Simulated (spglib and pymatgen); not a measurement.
Consider the following.

```
SmPdPb
1.0
    7.75351     0.00000     0.00000
   -3.87676     6.71474     0.00000
    0.00000     0.00000     4.06397
Sm Pd Pb
3 3 3
Cartesian
  1.57404   2.72632   2.03199
 -2.30271   3.98842   2.03199
  4.60543   0.00000   2.03199
  3.87676   2.23825   0.00000
  0.00000   4.47649   0.00000
  0.00000   0.00000   2.03199
  2.86775   4.96709   0.00000
 -1.00900   1.74764   0.00000
  2.01801   0.00000   0.00000
```

Q: Determine the space group and list the independent atoms.

A: Hexagonal, point group -6m2, Pearson symbol hP9; the primitive cell holds 9 atoms. Sites, in one of the equivalent choices of origin:

Space group P-62m (No. 189); a = b = 7.754 Å, c = 4.064 Å, α = β = 90.00°, γ = 120.00°

| atom | site | symmetry | x | y | z |
|---|---|---|---|---|---|
| Sm | 3g | m2m | 0.4060 | 0.4060 | 0.5000 |
| Pd | 2c | -6.. | 0.3333 | 0.6667 | 0.0000 |
| Pd | 1b | -62m | 0.0000 | 0.0000 | 0.5000 |
| Pb | 3f | m2m | 0.0000 | 0.2603 | 0.0000 |

The structure is the DFT-relaxed one (GGA, GGA+U or r2SCAN) of Materials Project entry mp-1079245. By spglib and pymatgen, symprec 0.01 Å.
